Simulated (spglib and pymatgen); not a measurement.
```cif
data_La3S6Sm3
_chemical_formula_sum 'La3 Sm3 S6'
_space_group_name_H-M_alt 'R-3m :H'
_space_group_IT_number 166
_space_group_name_Hall '-R 3 2"'
_cell_length_a 4.07440
_cell_length_b 4.07440
_cell_length_c 20.05476
_cell_angle_alpha 90.000
_cell_angle_beta 90.000
_cell_angle_gamma 120.000
loop_
_atom_site_label
_atom_site_type_symbol
_atom_site_symmetry_multiplicity
_atom_site_Wyckoff_symbol
_atom_site_fract_x
_atom_site_fract_y
_atom_site_fract_z
_atom_site_occupancy
La1 La 3 a 0.00000 0.00000 0.00000 1
Sm1 Sm 3 b 0.00000 0.00000 0.50000 1
S1 S 6 c 0.00000 0.00000 0.24614 1
```

Task: Do the factor-group analysis of the Γ-point phonons.

Result: Point group -3m, 4 atoms in the primitive cell, 12 modes. Γ = A1g + Eg + 3A2u + 3Eu. Acoustic: A2u + Eu. IR active: 2A2u + 2Eu. Raman active: A1g + Eg. Silent: none. (Labels as in phonopy's character tables, standard setting.)

Structure: Materials Project mp-1222697, relaxed with DFT. By spglib and pymatgen, symprec 0.01 Å.
